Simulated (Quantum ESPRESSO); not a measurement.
**Quadrupole interaction in SrHI (changed cell)**

```xyz
6
Lattice="4.2467 0.0000 0.0000 0.0000 4.2467 0.0000 0.0000 0.0000 9.2798" Properties=species:S:1:pos:R:3 pbc="T T T"
Sr     0.0000     2.1233     1.3294
Sr     2.1233     0.0000     7.9504
H      2.1233     2.1233     0.0000
H      0.0000     0.0000     0.0000
I      0.0000     2.1233     6.3650
I      2.1233     0.0000     2.9148
```
The cell was made here from a computed Materials Project entry: strained by +2 % along the unique axis and by -1 % across it, atoms relaxed (PBE without dispersion, pw.x of a modified build of Quantum ESPRESSO, symmetry kept). The parent is SrHI in P4/nmm; whether this form has been observed was not checked. Stability against distortions was not tested. The layers lie 3.5 Å apart; this gap hangs on dispersion, and neither it nor the stacking was checked against the measured crystal.

Computed: field gradients by PBE PAW (JTH datasets; density from pw.x of Quantum ESPRESSO, gradients reconstructed from it by a script), 30 Ha, k-mesh 5×5×3 through Γ.

```
site             site symmetry  Vzz (10²¹ V/m²)   η_Q       ∣C_Q∣ (MHz)
---------------  -------------  ---------------  ----  ----------------
Sr (atoms 1, 2)            4mm             3.07  0.00       22.7 (⁸⁷Sr)
H (atoms 3, 4)            -4m2        under 0.2     –  under 0.013 (²H)
I (atoms 5, 6)             4mm            -2.29  0.00       38.5 (¹²⁷I)
```

Quadrupole moments taken as inputs (sizes, barn, from the tables of PySCF and pymatgen): ⁸⁷Sr 0.305, ²H 0.00286, ¹²⁷I 0.696.

Principal values are ordered |Vxx| ≤ |Vyy| ≤ |Vzz|, η = (Vxx − Vyy)/Vzz, and C_Q = eQVzz/h is given by its size. Cores are frozen. Sr, I had no test against all-electron runs. Spin–orbit coupling is left out, a limit on I.
